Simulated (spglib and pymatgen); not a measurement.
BaSrI$_{4}$: a form to analyse

An unreduced description of a crystal follows.

```cif
data_BaI4Sr
_chemical_formula_sum 'Ba1 I4 Sr1'
_space_group_name_H-M_alt 'P 1'
_space_group_IT_number 1
_cell_length_a 5.80709
_cell_length_b 11.64148
_cell_length_c 10.08968
_cell_angle_alpha 29.922
_cell_angle_beta 54.862
_cell_angle_gamma 60.078
loop_
_space_group_symop_operation_xyz
  'x, y, z'
loop_
_atom_site_label
_atom_site_type_symbol
_atom_site_fract_x
_atom_site_fract_y
_atom_site_fract_z
_atom_site_occupancy
Ba1 Ba 0.67269 0.51289 0.36118 1
I1 I 0.41475 0.01289 0.11912 1
I2 I 0.43063 0.51289 0.10324 1
I3 I 0.91475 0.51289 0.61912 1
I4 I 0.93063 0.01289 0.60324 1
Sr1 Sr 0.67269 0.01289 0.36118 1
```

Q: Determine the space group and list the independent atoms.

A: Tetragonal, point group 4/mmm, Pearson symbol tP6; the primitive cell holds 6 atoms. Sites, in one of the equivalent choices of origin:

Space group P4/mmm (No. 123); a = 5.807 Å, b = 5.807 Å, c = 8.251 Å, α = 90.00°, β = 90.00°, γ = 90.00°

```
atom  site  symmetry       x       y       z
----  ----  --------  ------  ------  ------
Ba      1c     4/mmm  0.5000  0.5000  0.0000
Sr      1b     4/mmm  0.0000  0.0000  0.5000
I       4i      2mm.  0.0000  0.5000  0.2579
```

Coordinates from mp-1178506 of the Materials Project (computed, not measured). Worked out with spglib and pymatgen to 0.01 Å.
